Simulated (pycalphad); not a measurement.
An equivalent pycalphad script:

```python
from pycalphad import Database, equilibrium, calculate, variables as v
import numpy as np
db = Database('COST507.tdb')
comps = ['AL', 'MN', 'VA']
phases = ['AL11MN4', 'AL12MN', 'AL4MN', 'AL6MN', 'AL8MN5_D810', 'BCC_A2', 'CBCC_A12', 'CUB_A13', 'FCC_A1', 'HCP_A3', 'LIQUID']
eq = equilibrium(db, comps, phases, {v.X('MN'): 0.1328, v.T: np.arange(1850, 499, -75), v.P: 101325, v.N: 1}, output=['HM', 'SM'])
```

Computed with pycalphad from the COST 507 light-alloy database (1999), at 1 atm. These are 1990s assessments: newer ones move some temperatures and phases. Amounts are mole fractions of atoms. Diffusion is slow at the low end, where real alloys seldom reach equilibrium.

Results at three of the temperatures:

```
T = 1850.00 K, P = 101325 Pa, N = 1 mol of atoms
G = -123599 J/mol, H = 52290 J/mol, S = 95.08 J/(mol K)  (SER reference)
chemical potentials (J/mol): Al -116907, Mn -167300
phase             fraction      x(Al)      x(Mn)
LIQUID              1.0000     0.8672     0.1328
```

```
T = 1550.00 K, P = 101325 Pa, N = 1 mol of atoms
G = -95950 J/mol, H = 42118 J/mol, S = 89.08 J/(mol K)  (SER reference)
chemical potentials (J/mol): Al -89637, Mn -137174
phase             fraction      x(Al)      x(Mn)
LIQUID              1.0000     0.8672     0.1328
```

```
T = 1325.00 K, P = 101325 Pa, N = 1 mol of atoms
G = -76488 J/mol, H = 34544 J/mol, S = 83.80 J/(mol K)  (SER reference)
chemical potentials (J/mol): Al -70381, Mn -116369
phase             fraction      x(Al)      x(Mn)
LIQUID              1.0000     0.8672     0.1328
```

Changes of the phase set, refined by bisection:

```tsv
T (K)	phases above	phases below
1200.5	liquid	AL11MN4 + liquid
1195 ± 2	AL11MN4 + liquid	AL4MN + liquid
978.2	AL4MN + liquid	AL6MN + liquid
931.1	AL6MN + liquid	AL6MN + fcc
817.0	AL6MN + fcc	AL12MN + AL6MN
```

Database names, with the compositions (at.%) that they take in these runs: AL4MN: Al 80 Mn 20; AL6MN: Al 86 Mn 14; AL12MN: Al 92 Mn 8. The hcp model here describes the intermediate ε phase of Al-Mn.
